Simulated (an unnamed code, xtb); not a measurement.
One start relaxed at several levels (xtb for GFN2-xTB, else the unnamed code in def2-TZVP with def2 ECPs; the unnamed code runs restricted): Y(CH3)3, start shape: trigonal planar.

```xyz
13

Y      0.0000     0.0000     0.0000
C     -0.1479     2.0619    -1.8926
H      0.1504     3.0027    -1.4299
H      0.5191     1.8398    -2.7256
H     -1.1708     2.1464    -2.2595
C     -2.2309    -0.6128     1.5820
H     -2.8380    -1.3654     1.0789
H     -1.8986    -0.9994     2.5454
H     -2.8249     0.2877     1.7378
C      2.3788    -1.4492     0.3106
H      2.3701    -2.3103    -0.3575
H      3.2282    -0.8105     0.0682
H      2.4646    -1.7910     1.3420
```
Charge 0, spin multiplicity 1.

The start has about Cs symmetry, which a relaxation tends to keep; saddle points are then followed down their imaginary modes, and whether a run stops on one can hang on numerical noise. Bonds are judged by distance (1.2 times the sum of covalent radii, 1.32 for bridging hydrogen, 1.5 where pieces are held stiffly; atoms across a flat four-ring of two O, N, S or halogen bridges, and doubly bridged s-block atoms, are not joined).

```
level                                                                                       first stationary point  lowering from it (kcal/mol)                                final structure  point group  C–Y bonds (Å)   C–H bonds (Å)  lowest mode (cm⁻¹)  rough cost (core-s, shared machine)
-----------  -----------------------------------------------------------------------------------------------------  ---------------------------  ---------------------------------------------  -----------  -------------  --------------  ------------------  -----------------------------------
GFN2-xTB                                                                              first-order saddle, 49i cm⁻¹                          0.1  same bonds, pyramidal, angles summing to 325°           C3          2.396  1.093 to 1.102                  32                                    -
PBE0-D3(BJ)  probably a shallow saddle point (41i cm⁻¹; another run reaches a lower structure with the same bonds)                          0.1                                     (withheld)   (withheld)     (withheld)      (withheld)                  32                                  700
```

Problem. Estimate the withheld PBE0-D3(BJ) entries.

Solution. 
- PBE0-D3(BJ), final structure: same bonds, pyramidal, angles summing to 334°
- PBE0-D3(BJ), point group: C1
- PBE0-D3(BJ), C–Y bonds (Å): 2.340 to 2.341
- PBE0-D3(BJ), C–H bonds (Å): 1.098 to 1.100
